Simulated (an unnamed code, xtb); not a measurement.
PBE against B3LYP (VWN5) for [Br3Si]+, multiplicity 1. Each level is taken at its own relaxed geometries (xtb for GFN2-xTB; the unnamed code for the rest; where no basis is named, def2-TZVP; DFT functionals carry a dispersion term only where D3 is named).

The structure compared is the lowest at B3LYP (VWN5) among those that both levels reach and that pass the checks made (modes over 15 cm⁻¹, clear bonding, no singlet with degenerate open orbitals and, where defined, T1 under 0.022 for singlets or 0.03 for open shells and <S²> within 0.1 of the pure value). Its geometry at B3LYP (VWN5):

```xyz
4

Br     2.0007    -0.7268     0.0289
Si     0.0000     0.0000     0.0000
Br    -1.6297    -1.3693    -0.0236
Br    -0.3710     2.0962    -0.0053
```
Charge +1, spin multiplicity 1.

```
quantity                               GFN2-xTB    PBE  B3LYP (VWN5)  PBE − B3LYP (VWN5)
-------------------------------------  --------  -----  ------------  ------------------
mean Br–Si bond (Å)                       2.146  2.133         2.129              +0.005
highest mode (cm⁻¹)                         592    580           584                  -5
harmonic zero-point energy (kcal/mol)      2.54   2.61          2.65               -0.04
```

The ab initio and DFT runs are restricted. Only some starts were tried; other isomers or loose complexes may lie lower. Modes are matched by rank, not by symmetry. 

B3LYP (VWN5) is itself an approximate functional, so these are differences between two approximations. Differences are taken before rounding.
Bonds are judged by distance (1.2 times the sum of covalent radii, 1.32 for bridging hydrogen, 1.5 where pieces are held stiffly; atoms across a flat four-ring of two O, N, S or halogen bridges, and doubly bridged s-block atoms, are not joined).
